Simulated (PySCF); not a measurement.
Computed IR spectrum (relative IR intensity) of a molecule C4H4BrF. The structure is a stationary point at PBE-D3(BJ)/def2-SVP. Other conformers were not sampled. Method: PBE-D3(BJ)/def2-SVP (PySCF). Frequencies are harmonic and unscaled.

Lines under 2 % of the strongest are left out, and lines within 2 cm⁻¹ are merged.

| ν (cm⁻¹) | relative intensity |
|---|---|
| 378 | 2.4 |
| 418 | 3.4 |
| 543 | 8.9 |
| 621 | 25 |
| 804 | 4.0 |
| 885 | 11 |
| 1042 | 55 |
| 1090 | 68 |
| 1229 | 3.3 |
| 1329 | 3.2 |
| 1383 | 3.2 |
| 1386 | 5.5 |
| 1435 | 21 |
| 2025 | 100 |
| 2974 | 2.8 |
| 3094 | 2.6 |

Problem. Which structure fits?
A. CC(Br)=C=CF
B. C=C(F)/C=C\Br
C. C=C/C(F)=C/Br
D. FC=C=CCBr

Solution. A, CC(Br)=C=CF
